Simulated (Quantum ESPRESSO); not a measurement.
## E(q) of MnZn from supercells

Aim: the energy of flat spin spirals of MnZn that close within a few cells.

Method: PBE; plane waves with GBRV 1.5 PBE potentials, no spin-orbit coupling, flat spiral in a supercell, in Quantum ESPRESSO 7.5.

This is a report of a sequence of runs, with most program output left out.

**1. Set-up**

It takes space group Pm-3m (No. 221, cubic). The conventional cell has a = 3.070 Å, b = 3.070 Å, c = 3.070 Å, α = 90.00°, β = 90.00°, γ = 90.00°. Nearest to Mn lie 8 Zn at 2.66 Å. Zn has 8 Mn at 2.66 Å nearest. Farther neighbours are not listed.

The cell comes from the Crystallography Open Database.

**2. Parallel moments, one cell**

Input file pw.in:

```
&CONTROL
  calculation = 'scf'
  prefix = 'pwscf'
  outdir = './tmp'
  pseudo_dir = './pseudo'
  disk_io = 'nowf'
/
&SYSTEM
  ibrav = 0
  celldm(1) = 8
  nat = 2
  ntyp = 2
  ecutwfc = 34
  ecutrho = 238
  nbnd = 50
  occupations = 'smearing'
  smearing = 'fd'
  degauss = 0.00734986
  noncolin = .true.
  starting_magnetization(1) = 0.2333
  angle1(1) = 90
  angle2(1) = 0
  starting_magnetization(2) = 0
/
&ELECTRONS
  conv_thr = 2d-08
  electron_maxstep = 150
  mixing_beta = 0.3
/
ATOMIC_SPECIES
Mn     54.9380 mn_pbe_v1.5.uspp.F.UPF
Zn     65.3800 zn_pbe_v1.uspp.F.UPF
CELL_PARAMETERS alat
   0.7251824003251    0.0000000000000    0.0000000000000
   0.0000000000000    0.7251824003251    0.0000000000000
   0.0000000000000    0.0000000000000    0.7251824003251
ATOMIC_POSITIONS crystal
Mn      0.0000000000    0.0000000000    0.0000000000
Zn      0.5000000000    0.5000000000    0.5000000000
K_POINTS automatic
12 6 6 0 0 0
```

Started as:

```bash
$ OMP_NUM_THREADS=1 mpirun -n 4 pw.x -nk 4 -in pw.in > pw.out
```

Run time: 77 s. Hardware: 4 MPI ranks of Arm Neoverse N1, shared host; peak memory 0.38 GiB.

Spin moment in the atom's sphere by atom:

```tsv
atom	x (μB)	y (μB)	z (μB)	size
Mn1	3.34	0.00	0.00	3.34
Zn2	-0.07	0.00	0.00	0.07
```

Read from the output:

```yaml
smearing_term_ts: 0.04775 eV
magnetization: 3.33, 0, 0 μB
absolute_magnetization: 3.663 μB
final_state: ferromagnetic
```

**3. One turn in 2 cells along the input cell's a**

Neighbouring cells are turned by 180° in the xy plane; the cell holds 4 atoms.

Input file pw.in:

```
&CONTROL
  calculation = 'scf'
  prefix = 'pwscf'
  outdir = './tmp'
  pseudo_dir = './pseudo'
  disk_io = 'nowf'
/
&SYSTEM
  ibrav = 0
  celldm(1) = 8
  nat = 4
  ntyp = 4
  ecutwfc = 34
  ecutrho = 238
  nbnd = 90
  occupations = 'smearing'
  smearing = 'fd'
  degauss = 0.00734986
  noncolin = .true.
  starting_magnetization(1) = 0.2333
  angle1(1) = 90
  angle2(1) = 0
  starting_magnetization(2) = 0.2333
  angle1(2) = 90
  angle2(2) = 180
  starting_magnetization(3) = 0
  starting_magnetization(4) = 0
/
&ELECTRONS
  conv_thr = 4d-08
  electron_maxstep = 150
  mixing_beta = 0.3
/
ATOMIC_SPECIES
Mn1    54.9380 mn_pbe_v1.5.uspp.F.UPF
Mn2    54.9380 mn_pbe_v1.5.uspp.F.UPF
Zn1    65.3800 zn_pbe_v1.uspp.F.UPF
Zn2    65.3800 zn_pbe_v1.uspp.F.UPF
CELL_PARAMETERS alat
   1.4503648006503    0.0000000000000    0.0000000000000
   0.0000000000000    0.7251824003251    0.0000000000000
   0.0000000000000    0.0000000000000    0.7251824003251
ATOMIC_POSITIONS crystal
Mn1     0.0000000000    0.0000000000    0.0000000000
Mn2     0.5000000000    0.0000000000    0.0000000000
Zn1     0.2500000000    0.5000000000    0.5000000000
Zn2     0.7500000000    0.5000000000    0.5000000000
K_POINTS automatic
6 6 6 0 0 0
```

Elapsed: 2.3 min, on 4 MPI ranks; peak memory 0.55 GiB.

Spin moment in the atom's sphere by atom:

```tsv
atom	x (μB)	y (μB)	z (μB)	size
Mn1	3.39	0.00	0.00	3.39
Mn2	-3.39	0.00	0.00	3.39
Zn3	0.00	0.00	0.00	0.00
Zn4	0.00	0.00	0.00	0.00
```

This step gave:

| Item | Value |
| --- | --- |
| smearing term TS | 0.1197 eV |
| magnetization | 0, 0, 0 μB |
| absolute magnetization | 7.304 μB |
| final state | antiferromagnetic |

**4. One turn in 3 cells along the input cell's a**

Neighbouring cells are turned by 120° in the xy plane; the cell holds 6 atoms.

Input file pw.in:

```
&CONTROL
  calculation = 'scf'
  prefix = 'pwscf'
  outdir = './tmp'
  pseudo_dir = './pseudo'
  disk_io = 'nowf'
/
&SYSTEM
  ibrav = 0
  celldm(1) = 8
  nat = 6
  ntyp = 6
  ecutwfc = 34
  ecutrho = 238
  nbnd = 130
  occupations = 'smearing'
  smearing = 'fd'
  degauss = 0.00734986
  noncolin = .true.
  starting_magnetization(1) = 0.2333
  angle1(1) = 90
  angle2(1) = 0
  starting_magnetization(2) = 0.2333
  angle1(2) = 90
  angle2(2) = 120
  starting_magnetization(3) = 0.2333
  angle1(3) = 90
  angle2(3) = -120
  starting_magnetization(4) = 0
  starting_magnetization(5) = 0
  starting_magnetization(6) = 0
/
&ELECTRONS
  conv_thr = 6d-08
  electron_maxstep = 150
  mixing_beta = 0.3
/
ATOMIC_SPECIES
Mn1    54.9380 mn_pbe_v1.5.uspp.F.UPF
Mn2    54.9380 mn_pbe_v1.5.uspp.F.UPF
Mn3    54.9380 mn_pbe_v1.5.uspp.F.UPF
Zn1    65.3800 zn_pbe_v1.uspp.F.UPF
Zn2    65.3800 zn_pbe_v1.uspp.F.UPF
Zn3    65.3800 zn_pbe_v1.uspp.F.UPF
CELL_PARAMETERS alat
   2.1755472009754    0.0000000000000    0.0000000000000
   0.0000000000000    0.7251824003251    0.0000000000000
   0.0000000000000    0.0000000000000    0.7251824003251
ATOMIC_POSITIONS crystal
Mn1     0.0000000000    0.0000000000    0.0000000000
Mn2     0.3333333333    0.0000000000    0.0000000000
Mn3     0.6666666667    0.0000000000    0.0000000000
Zn1     0.1666666667    0.5000000000    0.5000000000
Zn2     0.5000000000    0.5000000000    0.5000000000
Zn3     0.8333333333    0.5000000000    0.5000000000
K_POINTS automatic
4 6 6 0 0 0
```

Elapsed: 14 min, on 4 MPI ranks; peak memory 1.2 GiB.

Spin moment in the atom's sphere by atom:

```tsv
atom	x (μB)	y (μB)	z (μB)	size
Mn1	3.34	0.00	0.00	3.34
Mn2	-1.67	2.89	0.00	3.34
Mn3	-1.67	-2.89	0.00	3.34
Zn4	-0.01	-0.03	0.00	0.03
Zn5	0.03	0.00	0.00	0.03
Zn6	-0.01	0.03	0.00	0.03
```

Numbers from this step:

```
smearing term TS       : 0.1622 eV
magnetization          : 0, 0, 0 μB
absolute magnetization : 10.86 μB
final state            : non-collinear
```

Valence density in the ac plane at fractional y = 0.000, with atoms of Mn within 0.2 Å of it. It is the smooth field of the valence electrons, not physical close to the nuclei.

Ten even steps from '_' (0 e/Å³) to '@' (16 e/Å³), each cell a mean:
```
@@==__________==@@%%::__________##@@**__________::@@
::______________::..____________..::..____________..
____________________________________________________
____________________________________________________
____________________________________________________
____________________________________________________
==..__________..==--____________::==::____________--
@@++__________++@@@@::________..%%@@##..________::@@
```
Columns run along a (9.2 Å), rows up along c (3.1 Å). Atoms in or near the plane, at fractional coordinates: Mn at (0.00, 0.00), Mn at (0.33, 0.00), Mn at (0.67, 0.00).

**5. One turn in 4 cells along the input cell's a**

Neighbouring cells are turned by 90° in the xy plane; the cell holds 8 atoms.

Input file pw.in:

```
&CONTROL
  calculation = 'scf'
  prefix = 'pwscf'
  outdir = './tmp'
  pseudo_dir = './pseudo'
  disk_io = 'nowf'
/
&SYSTEM
  ibrav = 0
  celldm(1) = 8
  nat = 8
  ntyp = 8
  ecutwfc = 34
  ecutrho = 238
  nbnd = 170
  occupations = 'smearing'
  smearing = 'fd'
  degauss = 0.00734986
  noncolin = .true.
  starting_magnetization(1) = 0.2333
  angle1(1) = 90
  angle2(1) = 0
  starting_magnetization(2) = 0.2333
  angle1(2) = 90
  angle2(2) = 90
  starting_magnetization(3) = 0.2333
  angle1(3) = 90
  angle2(3) = 180
  starting_magnetization(4) = 0.2333
  angle1(4) = 90
  angle2(4) = -90
  starting_magnetization(5) = 0
  starting_magnetization(6) = 0
  starting_magnetization(7) = 0
  starting_magnetization(8) = 0
/
&ELECTRONS
  conv_thr = 8d-08
  electron_maxstep = 150
  mixing_beta = 0.3
/
ATOMIC_SPECIES
Mn1    54.9380 mn_pbe_v1.5.uspp.F.UPF
Mn2    54.9380 mn_pbe_v1.5.uspp.F.UPF
Mn3    54.9380 mn_pbe_v1.5.uspp.F.UPF
Mn4    54.9380 mn_pbe_v1.5.uspp.F.UPF
Zn1    65.3800 zn_pbe_v1.uspp.F.UPF
Zn2    65.3800 zn_pbe_v1.uspp.F.UPF
Zn3    65.3800 zn_pbe_v1.uspp.F.UPF
Zn4    65.3800 zn_pbe_v1.uspp.F.UPF
CELL_PARAMETERS alat
   2.9007296013006    0.0000000000000    0.0000000000000
   0.0000000000000    0.7251824003251    0.0000000000000
   0.0000000000000    0.0000000000000    0.7251824003251
ATOMIC_POSITIONS crystal
Mn1     0.0000000000    0.0000000000    0.0000000000
Mn2     0.2500000000    0.0000000000    0.0000000000
Mn3     0.5000000000    0.0000000000    0.0000000000
Mn4     0.7500000000    0.0000000000    0.0000000000
Zn1     0.1250000000    0.5000000000    0.5000000000
Zn2     0.3750000000    0.5000000000    0.5000000000
Zn3     0.6250000000    0.5000000000    0.5000000000
Zn4     0.8750000000    0.5000000000    0.5000000000
K_POINTS automatic
3 6 6 0 0 0
```

Wall time 24 min (4 MPI ranks); peak memory 1.7 GiB; 1.6 h of CPU time.

Read from the output:

```
smearing term TS       : 0.1938 eV
magnetization          : 0, 0, 0 μB
absolute magnetization : 14.48 μB
final state            : non-collinear
largest moment         : 3.328 μB
```

**6. E(q)**

Spirals:

```tsv
q along the reciprocal vector	energy less that at q = 0 (meV a seeded atom)	largest site moment (μB)	typed angles kept	CPU time (s)
0	0	3.341	yes	308.6
0.25	26.64	3.328	yes	5730
0.3333	43.87	3.34	yes	3391
0.5	58.7	3.393	yes	544.8
```

Table of energy less that at q = 0, self-consistent by path:

```tsv
path (Å⁻¹)	energy less that at q = 0, self-consistent (meV a seeded atom)
0.000	0
0.512	26.6
0.682	43.9
1.023	58.7
```

**7. What came out**

```
lowest point  : q = 0 along a*, 0 meV a seeded atom
highest point : q = 0.5, 58.7 meV a seeded atom
```

What this shows: No spiral that was tried lies under the parallel state. The moment changes by 1.9 % between the spirals. The cell of 4 repeats took 19 times the CPU time of the single cell, though its mesh is shorter in proportion. Here a and a* are vectors of the cell in the input, which need not be the conventional cell, and only this direction was probed. The mesh is coarse, so differences of some ten meV can be noise in a metal. This program evaluates a GGA otherwise when all starting moments share an axis than when they do not, so collinear and canted runs are not quite comparable. Energies are free energies at an electronic temperature of 1160 K, which lowers moments and differences where the moments are itinerant. The cutoff lies under the 40 Ry that these files are usually run at.

[Logs and program files are shortened in this print: banners, set-up blocks, solver, clock and traceback lines can be left out without a mark of their own.]

[Logs are printed without paths, hosts, clocks, repeated set-up lines and the standing remarks that a program may print on its own settings, such as how far it seeks lower states.]

[Hosts, paths, dates, database ids (printed as entryN), source tags and the programs' standing remarks are cut or masked in the printed files.]

[Where a cell is said to come from a database of computed structures, the database is the Materials Project.]
